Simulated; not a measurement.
Planning a run of the program on Te2Mo (P6_3/mmc). The input:

```yaml
crystal:
  lattice:
    - [3.5182, 0.0, 0.0]
    - [-1.7591, 3.0468505756, 0.0]
    - [0.0, 0.0, 13.9736]
  atoms:
    - { symbol: Te, position: [0.3333333333, 0.6666666667, 0.621] }
    - { symbol: Te, position: [0.6666666667, 0.3333333333, 0.121] }
    - { symbol: Te, position: [0.3333333333, 0.6666666667, 0.879] }
    - { symbol: Te, position: [0.6666666667, 0.3333333333, 0.379] }
    - { symbol: Mo, position: [0.3333333333, 0.6666666667, 0.25] }
    - { symbol: Mo, position: [0.6666666667, 0.3333333333, 0.75] }
kpoints:
  mp_grid: { grid: [12, 12, 2] }
hamiltonian:
  xc: pbe
scf:
  occupations: { method: fixed }
gw:
  n_empty_bands: 102
  ecut_chi: 110
  qp_bands: [v1, c1]
  qp_kpoints: []
  bse:
    transition_bands: [v2, c3]
    qp_source: scissors
    spin: singlet
    broadening: 0.1
    e_max: 4
    de: 0.05
    n_excitons: 8
    scissors: 0.267
```

```sh
dft run input.yaml --threads 3 --pin off --max-ram 92160MiB --backend cuda --events-out ev --progress --plain --runs-dir out --devices 1 --max-vram 13GiB  # rebuilt from the run's record
```

Estimate wall time and host memory on 1 × NVIDIA H100 80GB HBM3 (shared by 6 runs) with 3 threads of AMD EPYC 7R13 (Zen 3), shared host.

It took 78 s; on shared hardware allow 39 s to 2.6 min. Peak host memory was 3.2 GiB. The sizes that set the cost: 2909 plane waves a state, 38 irreducible k points, 148 bands summed, 353 plane waves in the screening, 2018 rows in the electron-hole matrix and 7 SCF cycles.

The kernel grows as the square of the matrix size, and full diagonalisation as its cube.

[Paths, hosts, dates, memory and timing lines, banners, echoed tables and standing remarks are left out of the program output.]

[Logs are printed without paths, hosts, clocks, repeated set-up lines and the standing remarks that a program may print on its own settings, such as how far it seeks lower states.]

[Runs of the session that timed out or met a known fault of the program may be left out.]

[Cells called generated may have been cut or substituted from an entry of the Crystallography Open Database or the Materials Project.]

[Hosts, paths, dates, database ids (printed as entryN), source tags and the programs' standing remarks are cut or masked in the printed files.]
